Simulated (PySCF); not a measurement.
Gas-phase reaction: 2 GeBr2 + 6 H = Ge2H6 + 2 Br2

Method: PySCF energies plus ideal-gas RRHO corrections (1 bar). † marks an energy on the PBE0/def2-TZVP geometry and frequencies; other levels use their own. CCSD(T) freezes the core. 6-31G* has spherical d functions here. Open shells (unrestricted): H (multiplicity 2); the rest are closed-shell singlets. B3LYP is the form with VWN-RPA correlation. Br, Ge: all electrons, no relativistic terms. CCSD(T) isn't extrapolated to the basis-set limit.

```csv
level,"ΔH°(298 K), kJ"
B3LYP/def2-TZVP†,-937
CCSD(T)/def2-SVP†,-912
CCSD(T)/def2-TZVPP†,(withheld)
HF/6-31G*,(withheld)
HF/def2-TZVP†,(withheld)
PBE/def2-SVP,-881
PBE/def2-TZVP†,(withheld)
r2SCAN/def2-TZVP†,-928
```

Question: What belongs in the gaps?

Answer: 
- CCSD(T)/def2-TZVPP†, ΔH°(298 K), kJ: -970
- HF/6-31G*, ΔH°(298 K), kJ: -620
- HF/def2-TZVP†, ΔH°(298 K), kJ: -633
- PBE/def2-TZVP†, ΔH°(298 K), kJ: -887
